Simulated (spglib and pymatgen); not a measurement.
Simulated powder pattern, Fe Kα, λ = 1.93735 Å (kinematic, ideal powder, no thermal factors, no anomalous dispersion; the 14 strongest lines at most, above 1 %, up to 2θ = 90°):

| 2θ (°) | I/Imax (%) |
|---|---|
| 22.58 | 10 |
| 27.30 | 64 |
| 33.78 | 100 |
| 42.66 | 13 |
| 43.67 | 7.3 |
| 49.71 | 62 |
| 52.27 | 5.9 |
| 56.32 | 20 |
| 62.70 | 5.8 |
| 65.37 | 64 |
| 73.87 | 20 |
| 77.41 | 7.3 |
| 80.21 | 29 |
| 88.08 | 8.8 |

### Question
To which candidate does the pattern belong?
(A) LiCaVF6, P-31c (No. 163), a = b = 5.2090 Å, c = 9.8965 Å, α = β = 90.00°, γ = 120.00°
(B) LiCaFeF6, P-31c (No. 163), a = b = 5.2260 Å, c = 9.9281 Å, α = β = 90.00°, γ = 120.00°
(C) LiV3(OF3)2, P2₁/c (No. 14), a = 5.6102 Å, b = 4.6898 Å, c = 10.5047 Å, α = γ = 90.00°, β = 96.87°
(D) LiCaCoF6, P-31c (No. 163), a = b = 5.1006 Å, c = 9.8147 Å, α = β = 90.00°, γ = 120.00°

### Answer
A, LiCaVF6, P-31c (No. 163), a = b = 5.2090 Å, c = 9.8965 Å, α = β = 90.00°, γ = 120.00°

Other candidates: LiCaCoF6, DFT-relaxed, Materials Project mp-555143; LiV3(OF3)2, DFT-relaxed, Materials Project mp-867665; LiCaFeF6, DFT-relaxed, Materials Project mp-1211093.

The structure is the DFT-relaxed one (GGA, GGA+U or r2SCAN) of Materials Project entry mp-1211094. By spglib and pymatgen, symprec 0.01 Å.
